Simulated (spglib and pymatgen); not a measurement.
```yaml
crystal:
  lattice:
    - [3.23558, 0.00000, 0.00000]
    - [0.00000, 3.23558, 0.00000]
    - [0.00000, 0.00000, 5.00147]
  atoms:
    - { symbol: Zr, position: [0.00000, 0.50000, 0.50000] }
    - { symbol: Zr, position: [0.50000, 0.00000, 0.00000] }
    - { symbol: H, position: [0.50000, 0.50000, 0.25000] }
    - { symbol: H, position: [0.50000, 0.50000, 0.75000] }
```

Question: Give the reciprocal lattice vectors (with 2π) and the volume of the Brillouin zone.

Answer: rows in 1/Å:
```
1.9419  0.0000  0.0000
0.0000  1.9419  0.0000
0.0000  0.0000  1.2563
```

Zone volume 4.737 Å⁻³.

Question: Reduce the Γ-centred 7×7×5 Monkhorst–Pack mesh by symmetry and time reversal: how many points are left?

Answer: 30 of 245.

Coordinates from mp-697179 of the Materials Project (computed, not measured). By spglib and pymatgen, symprec 0.01 Å.
